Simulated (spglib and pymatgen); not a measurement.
Simulated powder pattern, Fe Kα, λ = 1.93735 Å (kinematic, ideal powder, no thermal factors, no anomalous dispersion; the 14 strongest lines at most, above 1 %, up to 2θ = 90°):

```
2θ (°)  I/Imax (%)
------  ----------
14.51           18
31.63           78
39.94           43
40.91          100
42.71           69
44.54           30
50.28           35
57.77           42
67.37           21
73.20           40
75.16           16
75.75           26
85.09           19
86.18           15
```

### Question
Pick the candidate that matches the pattern.
A) Dy(SiAg)2, I4/mmm (No. 139), a = b = 4.1295 Å, c = 10.7158 Å, α = β = γ = 90.00°
B) TiCuSi, Pnma (No. 62), a = 6.1726 Å, b = 3.7271 Å, c = 7.0921 Å, α = β = γ = 90.00°
C) DyTiSi, P4/nmm, origin choice 1 (No. 129), a = b = 4.0107 Å, c = 7.6686 Å, α = β = γ = 90.00°
D) TiSiIr, Pnma (No. 62), a = 6.2612 Å, b = 3.8565 Å, c = 7.2069 Å, α = β = γ = 90.00°

### Answer
C, DyTiSi, P4/nmm, origin choice 1 (No. 129), a = b = 4.0107 Å, c = 7.6686 Å, α = β = γ = 90.00°

Other candidates: TiCuSi, DFT-relaxed, Materials Project mp-20255; TiSiIr, DFT-relaxed, Materials Project mp-1103248; Dy(SiAg)2, DFT-relaxed, Materials Project mp-1206850.

The structure is the DFT-relaxed one (GGA, GGA+U or r2SCAN) of Materials Project entry mp-20954. Worked out with spglib and pymatgen to 0.01 Å.
